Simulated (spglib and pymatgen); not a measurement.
This cell was written in a non-standard basis with a shifted origin.

```xyz
3
Lattice="1.6437 1.6437 5.6698 0.0000 3.2873 0.0000 -1.6437 1.6437 5.6698" Properties=species:S:1:pos:R:3 pbc="T T T"
Zn     0.2327     5.6667     9.8471
Zr     0.2327     2.3794     2.4068
Zr     0.2327     2.3794     5.9479
```

Question: Find the space group, the conventional cell and the occupied Wyckoff positions.

Answer: Tetragonal, point group 4/mmm, Pearson symbol tI6; the primitive cell holds 3 atoms. Sites, in one of the equivalent choices of origin:

Space group I4/mmm (No. 139); a = b = 3.287 Å, c = 11.340 Å, α = β = γ = 90.00°

```json
[
 {"atom": "Zr", "site": "4e", "symmetry": "4mm", "x": "0.0000", "y": "0.0000", "z": "0.3439"},
 {"atom": "Zn", "site": "2a", "symmetry": "4/mmm", "x": "0.0000", "y": "0.0000", "z": "0.0000"}
]
```

The structure is the DFT-relaxed one (GGA, GGA+U or r2SCAN) of Materials Project entry mp-1018105. Worked out with spglib and pymatgen to 0.01 Å.
